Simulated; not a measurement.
We look at the strain energy of BeSe, cell A over cell B. The value is E(A) − E(B), in meV per atom.

A: BeSe (wurtzite, P6₃mc), 4 atoms in the cell, strained: lattice held at the given values; this is a structure built by hand that this text hasn't matched to a measured one, k-point mesh 10×10×5 on the run's own vectors.
```
CELL_PARAMETERS angstrom
      3.47443     0.00000     0.00000
     -1.73722     3.00895     0.00000
      0.00000     0.00000     6.04597
ATOMIC_POSITIONS crystal
  Be 0.66667 0.33333 0.99599
  Be 0.33333 0.66667 0.49599
  Se 0.66667 0.33333 0.62921
  Se 0.33333 0.66667 0.12921
```

B: BeSe (wurtzite, P6₃mc), 4 atoms in the cell, strained: lattice held at the given values; this is a structure built by hand that this text hasn't matched to a measured one, k-point mesh 9×9×5 on the run's own vectors.
```xyz
4
Lattice="3.6192 0.0000 0.0000 -1.8096 3.1343 0.0000 0.0000 0.0000 5.9274" Properties=species:S:1:pos:R:3 pbc="T T T"
Be     1.8096     1.0448    -0.0005
Be     0.0000     2.0895     2.9632
Se     1.8096     1.0448     3.7063
Se     0.0000     2.0895     0.7426
```

Plane-wave PAW calculations with the program, its default PAW set, cutoff 420 eV. The structures are at rest with PBE, within the held lattices; other levels are single points on them. HSE06 runs on coarser k-point meshes, mended by the PBE difference between the two meshes. Neutral cells; Fermi-Dirac smearing of at most 0.05 eV in the solids, energies taken to zero width. The lattices are those relaxed with PBE or held as stated, so at other levels the solids can be strained, which adds to the spread. A dispersion term (D3(BJ), or D4 for r2SCAN) was computed beside these levels and is taken off wherever the name lacks it. Nuclei at rest; no vibrational terms.

Problem. Give the value at the level HSE06.

Solution. 41 meV/atom for A less B, so BeSe (wurtzite, P6₃mc) (B) lies lower.

Problem. How does the value move with the functional?

Solution. 
| Method | value (meV/atom) | less HSE06 |
|---|---|---|
| PBE | 49 | 8 |

The levels span 8 meV/atom, from HSE06 (41) to PBE (49).
